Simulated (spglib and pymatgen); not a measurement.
The cell below is in an arbitrary setting: basis, origin, orientation and order of atoms are not standard.

```cif
data_Cl3CsYb
_chemical_formula_sum 'Cl3 Cs1 Yb1'
_space_group_name_H-M_alt 'P 1'
_space_group_IT_number 1
_cell_length_a 7.67313
_cell_length_b 7.67313
_cell_length_c 9.39762
_cell_angle_alpha 35.264
_cell_angle_beta 35.264
_cell_angle_gamma 60.000
loop_
_space_group_symop_operation_xyz
  'x, y, z'
loop_
_atom_site_label
_atom_site_type_symbol
_atom_site_fract_x
_atom_site_fract_y
_atom_site_fract_z
_atom_site_occupancy
Cl1 Cl 0.76707 0.69144 0.50953 1
Cl2 Cl 0.26707 0.19144 0.50953 1
Cl3 Cl 0.76707 0.19144 0.50953 1
Cs1 Cs 0.26707 0.69144 0.50953 1
Yb1 Yb 0.26707 0.69144 0.00953 1
```

**Question.** Find the space group, the conventional cell and the occupied Wyckoff positions.

**Answer.** Cubic, point group m-3m, Pearson symbol cP5, cubic perovskite structure; the primitive cell holds 5 atoms. Sites, in one of the equivalent choices of origin:

Space group Pm-3m (No. 221); a = b = c = 5.4257 Å, α = β = γ = 90.00°

```csv
atom,site,symmetry,x,y,z
Cs,1a,m-3m,0.0000,0.0000,0.0000
Yb,1b,m-3m,0.5000,0.5000,0.5000
Cl,3c,4/mm.m,0.0000,0.5000,0.5000
```

Coordinates from mp-1070599 of the Materials Project (computed, not measured). Worked out with spglib and pymatgen to 0.01 Å.
